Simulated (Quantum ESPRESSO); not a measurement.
# Short convergence ladders for KI (I4mm, 2 atoms in the cell)

```
KI
1.0
    0.00000     3.51733     3.51733
    3.51733     0.00000     3.51733
    3.51733     3.51733     0.00000
K I
1 1
Cartesian
  0.00000   0.00000   0.05000
  3.51733   3.51733   3.51733
```

Base method: LDA (PZ), GBRV 1.5 ultrasoft (LDA) pseudopotentials (plane waves; Quantum ESPRESSO).

Base settings: ecutwfc = 40 Ry; ecutrho = 200 Ry; occupations = smearing; smearing = fermi-dirac; degauss = 0.0036749 Ry; potentials = {K: k_lda_v1.4.uspp.F.UPF, I: i_lda_v1.uspp.F.UPF}; K_POINTS = automatic 2 2 2 0 0 0; conv_thr = 1e-11 Ry; mixing_beta = 0.4.

The count of work is k-points × plane waves × bands × iterations; it is no time. Core times come from one kind of shared machine, to one figure; runs under 30 s give none.

**The cutoff for other potential files**

Level: DFT, LDA (PZ), plane waves, PSlibrary ultrasoft (LDA, semicore) pseudopotentials.

In this ladder: pseudopotentials = {K: K.pz-spn-rrkjus_psl.1.0.0.UPF, I: I.pz-dn-rrkjus_psl.1.0.0.UPF}. Moved along: ecutrho.

The second cell is the first with its lattice scaled by 0.98.

The mesh stays at the base's, so the ladder's end is converged at best in this setting alone.

Only quantities that move along the ladder and can be compared are tabulated; the gap is left out on so coarse a mesh.

```csv
ecutwfc,free energy less the last step's (meV/atom),energy of the compressed cell less the first (meV/atom),pressure (GPa),count of work / last,core time / last (rough)
36 Ry,169.12,-8.05,-4.09,0.054,–
44 Ry,80.47,-0.70,-0.56,0.097,0.1
56 Ry,29.76,0.98,-1.03,0.18,0.2
68 Ry,9.88,-0.74,-0.48,0.21,0.2
80 Ry,7.18,-0.72,-0.54,0.32,0.3
96 Ry,2.06,-0.76,-0.48,0.35,0.4
120 Ry,1.05,-0.77,-0.48,0.57,0.6
160 Ry,0.00,-0.80,-0.46,1.0,1
```

Coarsest ecutwfc that holds the free energy within 5 meV/atom of the last step, with all finer ones: 96 Ry, at 0.35 of the last step's count of work and about 0.4 of the last step's time; the step before is off by 7.2 meV/atom.

Coarsest ecutwfc that holds the pressure within 0.2 GPa of the last step, with all finer ones: 68 Ry, at 0.21 of the last step's count of work and about 0.2 of the last step's time; the step before is off by 0.57 GPa.

Coarsest ecutwfc that holds the energy of the compressed cell less the first within 1 meV/atom of the last step, with all finer ones: 68 Ry, at 0.21 of the last step's count of work and about 0.2 of the last step's time; the step before is off by 1.8 meV/atom.

At the lowest cutoff the pressure lies 3.6 GPa under the last step's, the usual sign of Pulay stress in an incomplete plane-wave basis.

**The density cutoff**

The second cell is the first with its lattice scaled by 0.98.

The mesh stays at the base's, so the ladder's end is converged at best in this setting alone.

Only quantities that move along the ladder and can be compared are tabulated; the gap is left out on so coarse a mesh.

| ecutrho | free energy less the last step's (meV/atom) | energy of the compressed cell less the first (meV/atom) | pressure (GPa) |
|---|---|---|---|
| 80 Ry | -3.21 | -0.73 | -0.79 |
| 120 Ry | -0.14 | -0.57 | -0.92 |
| 160 Ry | -0.06 | -0.47 | -0.92 |
| 200 Ry | -0.06 | -0.40 | -0.92 |
| 240 Ry | -0.02 | -0.43 | -0.92 |
| 320 Ry | -0.01 | -0.44 | -0.92 |
| 400 Ry | 0.02 | -0.48 | -0.92 |
| 480 Ry | 0.01 | -0.48 | -0.92 |
| 640 Ry | 0.00 | -0.47 | -0.92 |

Coarsest ecutrho that holds the energy of the compressed cell less the first within 0.2 meV/atom of the last step, with all finer ones: 120 Ry; the step before is off by 0.26 meV/atom.

Coarsest ecutrho that holds the pressure within 0.1 GPa of the last step, with all finer ones: 120 Ry; the step before is off by 0.14 GPa.

Coarsest ecutrho that holds the free energy within 1 meV/atom of the last step, with all finer ones: 120 Ry; the step before is off by 3.2 meV/atom.

The energy difference between the two cells stays within 1 meV/atom of the last step's from 80 Ry on, the total only from 120 Ry on: much of the error is common to both cells and cancels.

On the base run: the starting cell has typed, rounded lattice constants, without a prior relaxation at this level. Its lattice was rescaled by up to half a per cent. One atom was moved a little off its site on purpose.
